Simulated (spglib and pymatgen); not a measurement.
```cif
data_B6La4Na6O18
_chemical_formula_sum 'Na6 La4 B6 O18'
_space_group_name_H-M_alt 'Amm2'
_space_group_IT_number 38
_space_group_name_Hall 'A 2 -2'
_cell_length_a 5.18313
_cell_length_b 11.38649
_cell_length_c 7.35495
_cell_angle_alpha 90.000
_cell_angle_beta 90.000
_cell_angle_gamma 90.000
loop_
_space_group_symop_operation_xyz
  'x, y, z'
  '-x, -y, z'
  '-x, y, z'
  'x, -y, z'
  'x, y+1/2, z+1/2'
  '-x, -y+1/2, z+1/2'
  '-x, y+1/2, z+1/2'
  'x, -y+1/2, z+1/2'
loop_
_atom_site_label
_atom_site_type_symbol
_atom_site_symmetry_multiplicity
_atom_site_Wyckoff_symbol
_atom_site_fract_x
_atom_site_fract_y
_atom_site_fract_z
_atom_site_occupancy
Na1 Na 2 a 0.00000 0.00000 0.45760 1
Na2 Na 2 b 0.50000 0.50000 0.62910 1
Na3 Na 2 b 0.50000 0.50000 0.21150 1
La1 La 4 d 0.00000 0.28680 0.33010 1
B1 B 4 e 0.50000 0.28520 0.00670 1
B2 B 2 a 0.00000 0.00000 0.05800 1
O1 O 2 a 0.00000 0.00000 0.86770 1
O2 O 4 d 0.00000 0.10510 0.15030 1
O3 O 4 e 0.50000 0.32500 0.42470 1
O4 O 8 f 0.26640 0.34110 0.04180 1
```

Question: Describe the stacking of atomic layers parallel to (100) and the surface mesh of an ideal cut.

Answer: Surface mesh 6.778 Å × 6.778 Å, angle 114.3°, area 41.87 Å². The stacking repeats (up to a lateral shift) every 5.183 Å. Layers (atoms within 0.1 Å grouped), per mesh:

```
layer  height (Å)        atoms  gap to next (Å)
-----  ----------  -----------  ---------------
1            0.00           O2             1.21
2            1.21    B2 Na2 O2             1.21
3            2.42           O2             1.38
4            3.80  B La2 Na O3             1.38
```

Coordinates from mp-560129 of the Materials Project (computed, not measured). By spglib and pymatgen, symprec 0.01 Å.
